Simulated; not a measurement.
Related cells compared by their band gap.

Cell A: Nb2O5 (C2/c), 14 atoms in the cell; this is a cell whose start was taken from, or built on, an entry of a structure database, and that this text hasn't matched to a measured one; spin state with PBE: run without spin, k-point mesh 8×6×8 on the run's own vectors.
```yaml
crystal:
  lattice:
    - [0.00000, 4.94552, 0.00000]
    - [-1.37145, 0.00000, 5.47466]
    - [6.43863, -2.47276, 0.03885]
  atoms:
    - { symbol: Nb, position: [0.10189, 0.74580, 0.71748] }
    - { symbol: Nb, position: [0.89811, 0.25420, 0.28252] }
    - { symbol: Nb, position: [0.38441, 0.75420, 0.28252] }
    - { symbol: Nb, position: [0.61559, 0.24580, 0.71748] }
    - { symbol: O, position: [0.13782, 0.62878, 0.41007] }
    - { symbol: O, position: [0.86218, 0.37122, 0.58993] }
    - { symbol: O, position: [0.72775, 0.87122, 0.58993] }
    - { symbol: O, position: [0.27225, 0.12878, 0.41007] }
    - { symbol: O, position: [0.88648, 0.25000, 0.00000] }
    - { symbol: O, position: [0.11352, 0.75000, 0.00000] }
    - { symbol: O, position: [0.56102, 0.48269, 0.22377] }
    - { symbol: O, position: [0.43898, 0.51731, 0.77623] }
    - { symbol: O, position: [0.33725, 0.01731, 0.77623] }
    - { symbol: O, position: [0.66275, 0.98269, 0.22377] }
```

Cell B: Ta2O5 (C2/c), 14 atoms in the cell; this is a cell whose start was taken from, or built on, an entry of a structure database, and that this text hasn't matched to a measured one, k-point mesh 8×6×8 on the run's own vectors.
```
Ta2O5
1.0
    0.00000     4.92586     0.00000
   -1.34034     0.00000     5.43039
    6.46153    -2.46293     0.08151
Ta O
4 10
Direct
  0.10565   0.73142   0.71792
  0.89435   0.26858   0.28208
  0.38773   0.76858   0.28208
  0.61227   0.23142   0.71792
  0.13635   0.62769   0.40915
  0.86365   0.37231   0.59085
  0.72720   0.87231   0.59085
  0.27280   0.12769   0.40915
  0.89008   0.25000   0.00000
  0.10992   0.75000   0.00000
  0.56155   0.48361   0.22388
  0.43845   0.51639   0.77612
  0.33767   0.01639   0.77612
  0.66233   0.98361   0.22388
```

Plane-wave PAW calculations with the program, its default PAW set, cutoff 500 eV. The structures are at rest with PBE; other levels are single points on them. Neutral cells; Fermi-Dirac smearing of at most 0.05 eV in the solids, energies taken to zero width. The lattices are those relaxed with PBE, so at other levels the solids can be strained. No structure search was made; lower ones may exist. Spin-orbit coupling is left out. No Hubbard U is applied. A dispersion term ran beside these levels; it doesn't touch the electrons. Gaps are highest filled to lowest empty Kohn-Sham level on the run's k-point mesh, states of defects and surfaces included; edges off the mesh make the true gap smaller, and under 0.08 eV counts as none; a gap is called direct where the least direct separation is within 0.02 eV of it.

Predict the band gap (eV) of each cell with r2SCAN.


| system | r2SCAN |
|---|---|
| A | 2.96 (indirect) |
| B | 3.55 (indirect) |

With r2SCAN the value of B exceeds that of A by 0.59 eV.
